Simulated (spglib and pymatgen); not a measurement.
The cell below is in an arbitrary setting: basis, origin, orientation and order of atoms are not standard.

```yaml
crystal:
  lattice:
    - [-1.36983, -1.23675, 1.62073]
    - [6.56602, -4.31432, 4.11850]
    - [-8.01408, 3.79994, -0.15153]
  atoms:
    - { symbol: C, position: [0.35912, 0.00018, 0.35014] }
    - { symbol: C, position: [0.35912, 0.66685, 0.01680] }
```

Problem. What is the symmetry of this crystal? Give space group, standard cell and sites.

Solution. Hexagonal, point group 6/mmm, Pearson symbol hP2; the primitive cell holds 2 atoms. Sites, in one of the equivalent choices of origin:

Space group P6/mmm (No. 191); a = 2.456 Å, b = 2.456 Å, c = 8.524 Å, α = 90.00°, β = 90.00°, γ = 120.00°

```
atom  site  symmetry       x       y       z
----  ----  --------  ------  ------  ------
C       2c      -6m2  0.3333  0.6667  0.0000
```

Coordinates from mp-990448 of the Materials Project (computed, not measured). Analysis: spglib and pymatgen, 0.01 Å.
